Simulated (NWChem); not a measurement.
```tsv
	SMILES	formula	geometry optimised at
A	N[Si](C)(Cl)F	CH5ClFNSi	B3LYP/6-31G* (spherical d)
B	C1C[Se]C1	C3H6Se	PBE0/def2-SVP
C	F[SiH2]C[SiH3]	CH7FSi2	PBE0/def2-SVP
D	C=C[Se]C	C3H6Se	PBE0/def2-SVP
```

Question: Rank by dipole moment, lowest first, as NWChem gives it at B3LYP/def2-SVP. Flexible species stand in one conformer each, which need not be the lowest.

Answer: D (1.30 D), B (1.61 D), C (1.93 D), A (2.62 D)
